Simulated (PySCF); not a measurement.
Gas-phase reaction: NH + 4 SiH₃ → trisilylamine + SiH₄

Energies from PySCF, thermal terms from the rigid-rotor harmonic-oscillator model, ideal gas at 1 bar. † marks an energy on the PBE0/def2-TZVP geometry and frequencies; other levels use their own. 6-31G* has spherical d functions here. Open shells (unrestricted): NH (multiplicity 3), SiH₃ (multiplicity 2); the rest are closed-shell singlets. B3LYP is the form with VWN-RPA correlation.

BLYP/def2-TZVP† gives ΔH°(298 K) = -1086 kJ.

Task: What do B3LYP/6-31G*, PBE/def2-SVP, PBE0/def2-SVP† give?

Result: B3LYP/6-31G*: -1085 kJ; PBE/def2-SVP: -1113 kJ; PBE0/def2-SVP†: -1107 kJ. For scale, ΔH°(298 K) is -1086 kJ at this level, -1210 kJ at ωB97M-V/def2-TZVP†, and runs from -1312 to -826 kJ over the 17 levels computed.
